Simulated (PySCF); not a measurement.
# A small calculation by hand: entropy of an ideal gas

FH4InN2, SMILES [NH2][In]([NH2])[F].

The structure is a stationary point at PBE0-D3(BJ)/def2-SVP. The def2 effective core potentials stand for the cores of In; spin–orbit coupling is left out. The values are those of a single conformer.

PBE0-D3(BJ)/def2-SVP (PySCF) gives the harmonic wavenumbers 113, 133, 147, 195, 256, 437, 457, 598, 611, 642, 781, 829, 1522, 1533, 3567, 3569, 3675, 3675 cm⁻¹ and the rotational temperatures 0.2502, 0.2042, 0.1133 K. The molar mass is 165.86 g/mol, the symmetry number 1, the spin multiplicity 1.

Q: Work out the entropy at 298.15 K and 1 atm in the rigid-rotor, harmonic-oscillator model.

A: 
Translation (Sackur–Tetrode at 1 atm): S = R[1.5 ln M + 2.5 ln T − 1.16487] = 172.5 J/(mol K).
Rotation: q = (√π/σ) T^1.5/√(θA θB θC) = 120000, S = R[ln q + 3/2] = 109.7 J/(mol K).
Vibration: with u = 1.4388 ν/T, each mode gives R[u/(e^u − 1) − ln(1 − e^−u)]:
```json
[
 {"ν (cm⁻¹)": "113", "modes": "1", "u": "0.55", "S (J/(mol K))": "13.46"},
 {"ν (cm⁻¹)": "133", "modes": "1", "u": "0.64", "S (J/(mol K))": "12.14"},
 {"ν (cm⁻¹)": "147", "modes": "1", "u": "0.71", "S (J/(mol K))": "11.34"},
 {"ν (cm⁻¹)": "195", "modes": "1", "u": "0.94", "S (J/(mol K))": "9.12"},
 {"ν (cm⁻¹)": "256", "modes": "1", "u": "1.24", "S (J/(mol K))": "7.07"},
 {"ν (cm⁻¹)": "437", "modes": "1", "u": "2.11", "S (J/(mol K))": "3.50"},
 {"ν (cm⁻¹)": "457", "modes": "1", "u": "2.21", "S (J/(mol K))": "3.24"},
 {"ν (cm⁻¹)": "598", "modes": "1", "u": "2.89", "S (J/(mol K))": "1.90"},
 {"ν (cm⁻¹)": "611", "modes": "1", "u": "2.95", "S (J/(mol K))": "1.80"},
 {"ν (cm⁻¹)": "642", "modes": "1", "u": "3.10", "S (J/(mol K))": "1.60"},
 {"ν (cm⁻¹)": "781", "modes": "1", "u": "3.77", "S (J/(mol K))": "0.93"},
 {"ν (cm⁻¹)": "829", "modes": "1", "u": "4.00", "S (J/(mol K))": "0.77"},
 {"ν (cm⁻¹)": "1522", "modes": "1", "u": "7.34", "S (J/(mol K))": "0.04"},
 {"ν (cm⁻¹)": "1533", "modes": "1", "u": "7.40", "S (J/(mol K))": "0.04"}
]
```
The stiffer modes add less than 0.005 each. Sum 67.0 J/(mol K).
Spin: R ln 1 = 0.0 J/(mol K).
Total 349.2 J/(mol K); the program's own thermochemistry gives 349.2. Translation makes up 49 % and vibration 19 %. Anharmonicity, hindered rotation and orbital degeneracy are left out.
